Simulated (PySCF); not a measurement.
Computed with PBE0-D3(BJ)/def2-TZVP // PBE0-D3(BJ)/def2-SVP run with PySCF. Gas-phase values, no solvent. One relaxed conformer stands for a flexible species; it need not be the lowest. Delta-SCF ions had no search for a lower state. Excitations are Tamm–Dancoff values on a coarser integration grid. The basis has no diffuse functions, so Rydberg states are missing or too high.

Reference species (SMILES): `[O]([Ge]([O]C)([Br])[O]C)C` (neutral, multiplicity 1).

```json
{
  "HOMO–LUMO gap": "7.79 eV",
  "T1 excitation (TDA)": "5.94 eV",
  "vertical ionisation energy (Delta-SCF)": "10.06 eV",
  "S1 oscillator strength": "0.004"
}
```

After one change: the HOMO–LUMO gap rises by 0.53 eV; the T1 excitation (TDA) rises by 0.50 eV; the vertical ionisation energy (Delta-SCF) decreases by 0.33 eV; the S1 oscillator strength increases by 0.011.

Q: Which change was made? The new species is one of these.
(A) `C[O][Ge]([Br])([Br])[O]C` (C–O–Ge–Br torsion -179°, Br–Ge–O–C torsion 63°)
(B) `C[O][Ge]([Br])([Br])[Br]` (C–O–Ge–Br torsion 60°)
(C) `C[O][Ge]([O]C)([O]C)[O]C`

A: C, `C[O][Ge]([O]C)([O]C)[O]C`
